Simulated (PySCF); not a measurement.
Gas-phase reaction: 3 Al₂H₆ + 4 C₃H₆ (propylene) → 6 AlH(CH₃)₂

Method: PySCF energies plus ideal-gas RRHO corrections (1 bar). † marks an energy on the PBE0/def2-TZVP geometry and frequencies; other levels use their own. CCSD(T) freezes the core. 6-31G* has spherical d functions here. All species are closed-shell singlets. B3LYP is the form with VWN-RPA correlation. Methyl groups turn as free rotors in AlH(CH₃)₂. Al₂H₆, AlH(CH₃)₂: computed as isolated molecules; such fragments, hydroxides, amides, oligomers or adducts are transient or little studied in the gas. CCSD(T) isn't extrapolated to the basis-set limit; its ΔH°(298 K) is -288.1 kJ in def2-SVP and -388.5 kJ in def2-TZVPP. The harmonic model lacks anharmonicity and excited electronic states, which grow with temperature; levels with a mode under 35 cm⁻¹ are left out. Internal rotation in C₃H₆ (propylene) is treated as a harmonic vibration of one conformer, which makes the entropy rough.

ΔH° and ΔS° at 298 K: B3LYP/6-31G* -372 kJ, -21 J/K; B3LYP/def2-TZVP† -386 kJ, -18 J/K; CCSD(T)/def2-SVP† -288 kJ, -18 J/K; M06-2X/def2-TZVP† -467 kJ, -18 J/K; PBE/def2-SVP -370 kJ, -17 J/K; ωB97M-V/def2-TZVP† -431 kJ, -18 J/K.

Q: With the heat capacities included, give log10 K (1 bar) at 600, 800, 1400, 1600, 2000 K from B3LYP/6-31G*, B3LYP/def2-TZVP†, CCSD(T)/def2-SVP†, M06-2X/def2-TZVP†, PBE/def2-SVP, ωB97M-V/def2-TZVP†.

A: 
```csv
T (K),B3LYP/6-31G*,B3LYP/def2-TZVP†,CCSD(T)/def2-SVP†,M06-2X/def2-TZVP†,PBE/def2-SVP,ωB97M-V/def2-TZVP†
600,31.3,32.8,24.3,39.8,31.4,36.7
800,23.1,24.3,17.9,29.6,23.3,27.3
1400,12.1,13.0,9.4,16.0,12.4,14.7
1600,10.1,11.0,7.8,13.7,10.4,12.5
2000,7.3,8.1,5.6,10.2,7.7,9.3
```
